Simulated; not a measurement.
Related cells compared by their net magnetic moment of the cell.

Cell A: Fe4N (Pm-3m), 5 atoms in the cell; spin state with PBE: parallel moments, net moment 9.7 μB a cell, k-point mesh 14×14×14 on the run's own vectors.
```xyz
5
Lattice="3.7814 0.0000 0.0000 0.0000 3.7814 0.0000 0.0000 0.0000 3.7814" Properties=species:S:1:pos:R:3 pbc="T T T"
Fe     0.0000     1.8907     1.8907
Fe     1.8907     0.0000     1.8907
Fe     1.8907     1.8907     0.0000
Fe     0.0000     0.0000     0.0000
N      1.8907     1.8907     1.8907
```

Cell B: Co4N (Pm-3m), 5 atoms in the cell; this is a cell from a database of computed structures that this text hasn't matched to a measured one; spin state with PBE: parallel moments, net moment 6.3 μB a cell, k-point mesh 14×14×14 on the run's own vectors.
```xyz
5
Lattice="3.7230 0.0000 0.0000 0.0000 3.7230 0.0000 0.0000 0.0000 3.7230" Properties=species:S:1:pos:R:3 pbc="T T T"
Co     1.8615     0.0000     0.0000
Co     0.0000     1.8615     0.0000
Co     0.0000     0.0000     1.8615
Co     1.8615     1.8615     1.8615
N      0.0000     0.0000     0.0000
```

Computed with an electronic-structure code (plane waves, PAW), the program's default PAW set, cutoff 420 eV. The structures are at rest with PBE. Neutral cells; Fermi-Dirac smearing of at most 0.10 eV in the solids, energies taken to zero width. No structure search was made; lower ones may exist. No Hubbard U is applied. Spin states are those reached from the starting moments, not proven ground states. A dispersion term ran beside these levels; it doesn't touch the electrons. Collinear spins.

Values (μB):

```
cell   PBE
----  ----
A     9.65
B     6.28
```

With PBE the value of A exceeds that of B by 3.37 μB.

The program is a first-principles code.
